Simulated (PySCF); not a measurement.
Gas-phase reaction: 2 InH3 + C2H2 (acetylene) + 2 C2H5 = 2 In(CH3)3

Computed with PySCF and rigid-rotor harmonic-oscillator thermochemistry at 1 bar. † marks an energy on the PBE0/def2-TZVP geometry and frequencies. MP2 freezes the core. Open shells (unrestricted): C2H5 (multiplicity 2); the rest are closed-shell singlets. B3LYP is the form with VWN-RPA correlation. In: scalar-relativistic def2 core potential, no spin-orbit coupling. InH3: computed as isolated molecules; such fragments, hydroxides, amides, oligomers or adducts are transient or little studied in the gas. MP2 isn't extrapolated to the basis-set limit.

PBE/def2-TZVP† gives ΔH°(298 K) = -704 kJ.

### Question
What do B3LYP/def2-TZVP†, MP2/def2-TZVPP†, MP2/def2-SVP† give?

### Answer
B3LYP/def2-TZVP†: -645 kJ; MP2/def2-TZVPP†: -780 kJ; MP2/def2-SVP†: -696 kJ. For scale, ΔH°(298 K) is -704 kJ at this level, -707 kJ at ωB97M-V/def2-TZVP†, and runs from -813 to -482 kJ over the 15 levels computed.
